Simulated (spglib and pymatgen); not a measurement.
This cell was written in a non-standard basis with a shifted origin.

```
LaZnGa
1.0
   -4.05391    -1.22859     1.49498
   -6.39087    -4.38419    -0.68663
    1.68966    -3.75436     8.24524
Ga La Zn
2 2 2
Direct
  0.23102   0.44117   0.61964
  0.23102   0.27450   0.11964
  0.73102   0.85784   0.36964
  0.73102   0.35784   0.86964
  0.23102   0.94117   0.11964
  0.23102   0.77450   0.61964
```

Question: What is the symmetry of this crystal? Give space group, standard cell and sites.

Answer: Hexagonal, point group 6/mmm, Pearson symbol hP6; the primitive cell holds 6 atoms. Sites, in one of the equivalent choices of origin:

Space group P6₃/mmc (No. 194); a = 4.492 Å, b = 4.492 Å, c = 8.047 Å, α = 90.00°, β = 90.00°, γ = 120.00°

```csv
atom,site,symmetry,x,y,z
La,2a,-3m.,0.0000,0.0000,0.0000
Zn,2d,-6m2,0.6667,0.3333,0.2500
Ga,2c,-6m2,0.3333,0.6667,0.2500
```

The structure is the DFT-relaxed one (GGA, GGA+U or r2SCAN) of Materials Project entry mp-1018757. (spglib and pymatgen; tolerance 0.01 Å.)
